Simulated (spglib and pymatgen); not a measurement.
An unreduced description of a crystal follows.

```cif
data_VW3
_chemical_formula_sum 'V1 W3'
_space_group_name_H-M_alt 'P 1'
_space_group_IT_number 1
_cell_length_a 4.41957
_cell_length_b 4.41957
_cell_length_c 4.41957
_cell_angle_alpha 120.000
_cell_angle_beta 120.000
_cell_angle_gamma 90.000
loop_
_space_group_symop_operation_xyz
  'x, y, z'
loop_
_atom_site_label
_atom_site_type_symbol
_atom_site_fract_x
_atom_site_fract_y
_atom_site_fract_z
_atom_site_occupancy
V1 V 0.72384 0.88460 0.33789 1
W1 W 0.22384 0.38460 0.33789 1
W2 W 0.47384 0.13460 0.83789 1
W3 W 0.97384 0.63460 0.83789 1
```

### Question
Reduce this cell to its standard setting and name the space group.

### Answer
Cubic, point group m-3m, Pearson symbol cF16; the primitive cell holds 4 atoms. Sites, in one of the equivalent choices of origin:

Space group Fm-3m (No. 225); a = b = c = 6.250 Å, α = β = γ = 90.00°

```
atom  site  symmetry       x       y       z
----  ----  --------  ------  ------  ------
V       4a      m-3m  0.0000  0.0000  0.0000
W       8c      -43m  0.2500  0.2500  0.2500
W       4b      m-3m  0.5000  0.5000  0.5000
```

Coordinates from mp-1187702 of the Materials Project (computed, not measured). Analysis: spglib and pymatgen, 0.01 Å.
